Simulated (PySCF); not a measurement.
Gas-phase reaction: N₂H₂ + 2 Si₂H₆ = 2 H₂SiNH + 2 SiH₄

Computed with PySCF and rigid-rotor harmonic-oscillator thermochemistry at 1 bar. † marks an energy on the PBE0/def2-TZVP geometry and frequencies; other levels use their own. CCSD(T) freezes the core. All species are closed-shell singlets. H₂SiNH: computed as isolated molecules; such fragments, hydroxides, amides, oligomers or adducts are transient or little studied in the gas. CCSD(T) isn't extrapolated to the basis-set limit; its ΔH°(298 K) is 84.8 kJ in def2-SVP and 49.8 kJ in def2-TZVPP. The harmonic model lacks anharmonicity and excited electronic states, which grow with temperature; levels with a mode under 35 cm⁻¹ are left out. Internal rotation in Si₂H₆ is treated as a harmonic vibration of one conformer, which makes the entropy rough.

ΔH° and ΔS° at 298 K: CCSD(T)/def2-TZVPP† 50 kJ, 135 J/K; HF/def2-TZVP† 76 kJ, 135 J/K; M06-2X/def2-TZVP† 47 kJ, 135 J/K; PBE/def2-SVP 97 kJ, 134 J/K.

Problem. With the heat capacities included, give log10 K (1 bar) at 600, 800, 1200, 1400, 1600 K from CCSD(T)/def2-TZVPP†, HF/def2-TZVP†, M06-2X/def2-TZVP†, PBE/def2-SVP.

Solution. 
| T (K) | CCSD(T)/def2-TZVPP† | HF/def2-TZVP† | M06-2X/def2-TZVP† | PBE/def2-SVP |
|---|---|---|---|---|
| 600 | 2.6 | 0.3 | 2.8 | -1.6 |
| 800 | 3.6 | 1.9 | 3.8 | 0.5 |
| 1200 | 4.6 | 3.4 | 4.7 | 2.4 |
| 1400 | 4.8 | 3.8 | 4.9 | 3.0 |
| 1600 | 5.0 | 4.1 | 5.1 | 3.4 |
